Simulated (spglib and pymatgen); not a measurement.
```xyz
8
Lattice="4.1157 0.0000 0.0000 0.0000 4.1157 0.0000 0.0000 0.0000 8.2188" Properties=species:S:1:pos:R:3 pbc="T T T"
Ce     0.0000     0.0000     0.0000
Y      0.0000     0.0000     4.1094
Pd     2.0579     2.0579     0.0000
Pd     2.0579     2.0579     4.1094
Pd     2.0579     0.0000     2.0401
Pd     2.0579     0.0000     6.1787
Pd     0.0000     2.0579     2.0401
Pd     0.0000     2.0579     6.1787
```

Problem. Reduce this cell to its standard setting and name the space group.

Solution. Tetragonal, point group 4/mmm, Pearson symbol tP8; the primitive cell holds 8 atoms. Sites, in one of the equivalent choices of origin:

Space group P4/mmm (No. 123); a = b = 4.116 Å, c = 8.219 Å, α = β = γ = 90.00°

```csv
atom,site,symmetry,x,y,z
Ce,1a,4/mmm,0.0000,0.0000,0.0000
Y,1b,4/mmm,0.0000,0.0000,0.5000
Pd,1c,4/mmm,0.5000,0.5000,0.0000
Pd,1d,4/mmm,0.5000,0.5000,0.5000
Pd,4i,2mm.,0.0000,0.5000,0.2482
```

The structure is the DFT-relaxed one (GGA, GGA+U or r2SCAN) of Materials Project entry mp-1226462. Worked out with spglib and pymatgen to 0.01 Å.
